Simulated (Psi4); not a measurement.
trifluoroiodomethane (CF3I), singlet, at a GFN2-xTB geometry (core potentials on I); Psi4 1.11 with PBE/def2-SV(P).

The Psi4 input:
```
memory 2 GB

molecule mol {
0 1
F    -1.665358    1.188752   -0.236408
C    -1.182197   -0.023551   -0.030908
F    -1.667417   -0.476626    1.111300
F    -1.605462   -0.810502   -1.004000
I     0.972402    0.019372    0.025423
}

set {
  basis def2-sv(p)
  reference rks
}

energy('pbe')
print_variables()
```

Question: Write the output that Psi4 gives for this input, abridged.

Answer: 
```
   => Loading Basis Set <=

    Name: DEF2-SV(P)
    Role: ORBITAL
    Keyword: BASIS

    !!!  WARNING: ECP capability is in beta. Please check occupations closely.  !!!

         ---------------------------------------------------------
                                   SCF
               by Justin Turney, Rob Parrish, Andy Simmonett
                          and Daniel G. A. Smith
                              RKS Reference
         ---------------------------------------------------------

  ==> Geometry <==

    Molecular point group: c1
    Full point group: C1

    Geometry (in Angstrom), charge = 0, multiplicity = 1:

       Center              X                  Y                   Z               Mass
    ------------   -----------------  -----------------  -----------------  -----------------
         F           -1.743955273545     1.187185920270    -0.238462881104    18.998403162730
         C           -1.260794273545    -0.025117079730    -0.032962881104    12.000000000000
         F           -1.746014273545    -0.478192079730     1.109245118896    18.998403162730
         F           -1.684059273545    -0.812068079730    -1.006054881104    18.998403162730
         I            0.893804726455     0.017805920270     0.023368118896   126.904471900000

  Running in c1 symmetry.

  Rotational constants: A =      0.19332  B =      0.05049  C =      0.05049 [cm^-1]
  Rotational constants: A =   5795.70073  B =   1513.55027  C =   1513.55005 [MHz]
  Nuclear repulsion =  285.021600637811900

  Charge       = 0
  Multiplicity = 1
  Electrons    = 58
  Nalpha       = 29
  Nbeta        = 29

  ==> Algorithm <==

  SCF Algorithm Type is DF.
  DIIS enabled.
  MOM disabled.
  Fractional occupation disabled.
  Guess Type is SAD.
  Energy threshold   = 1.00e-06
  Density threshold  = 1.00e-06
  Integral threshold = 1.00e-12

  ==> Primary Basis <==

  Basis Set: DEF2-SV(P)
    Blend: DEF2-SV(P)
    Number of shells: 34
    Number of basis functions: 82
    Number of Cartesian functions: 88
    Spherical Harmonics?: true
    Max angular momentum: 2

  Core potential: DEF2-SV(P)
    Number of shells: 4
    Number of ECP primitives: 29
    Number of ECP core electrons: 28
    Max angular momentum: 3

  ==> DFT Potential <==

   => LibXC <=

    Version 7.1.2
    S. Lehtola, C. Steigemann, M. J. T. Oliveira, and M. A. L. Marques,  SoftwareX 7, 1–5 (2018) (10.1016/j.softx.2017.11.002)

   => Composite Functional: PBE <=

[...]
   @DF-RKS iter   3:  -634.70674941896209   -2.87790e-01   2.82067e-03 ADIIS/DIIS
   @DF-RKS iter   4:  -634.73473221410768   -2.79828e-02   5.58544e-04 ADIIS/DIIS
   @DF-RKS iter   5:  -634.73578817047201   -1.05596e-03   1.47632e-04 ADIIS/DIIS
   @DF-RKS iter   6:  -634.73583409346440   -4.59230e-05   4.79074e-05 DIIS
   @DF-RKS iter   7:  -634.73584121838314   -7.12492e-06   8.91565e-06 DIIS
   @DF-RKS iter   8:  -634.73584159529946   -3.76916e-07   4.83971e-07 DIIS
  Energy and wave function converged.

  ==> Post-Iterations <==

   Electrons on quadrature grid:
      Ntotal   =   57.9999925043 ; deviation = -7.496e-06

    Orbital Energies [Eh]
    ---------------------

    Doubly Occupied:

[...]
    Virtual:

[...]
    Final Occupation by Irrep:
              A
    DOCC [    29 ]
    NA   [    29 ]
    NB   [    29 ]

  @DF-RKS Final Energy:  -634.73584159529946

   => Energetics <=

    Nuclear Repulsion Energy =            285.0216006378119005
    One-Electron Energy =               -1553.5870603285566176
    Two-Electron Energy =                 692.5193464728118897
    DFT Exchange-Correlation Energy =     -58.6897283773666203
    Empirical Dispersion Energy =           0.0000000000000000
    VV10 Nonlocal Energy =                  0.0000000000000000
    Total Energy =                       -634.7358415952994619

Computation Completed

Properties will be evaluated at   0.000000,   0.000000,   0.000000 [a0]

Properties computed using the SCF density matrix

 Multipole Moments:

 ------------------------------------------------------------------------------------
     Multipole            Electronic (a.u.)      Nuclear  (a.u.)        Total (a.u.)
 ------------------------------------------------------------------------------------

 L = 1.  Multiply by 2.5417464519 to convert [e a0] to [Debye]
 Dipole X            :         60.2321854          -60.0666586            0.1655268
 Dipole Y            :          1.1999413           -1.1966173            0.0033240
 Dipole Z            :          1.5747297           -1.5704155            0.0043142
 Magnitude           :                                                    0.1656164

 ------------------------------------------------------------------------------------

  Variable Map:
  ----------------------------------------------------------------------------
[...]
  Array Variable Map:
  ----------------------------------------------------------------------------
[...]
[...]
```
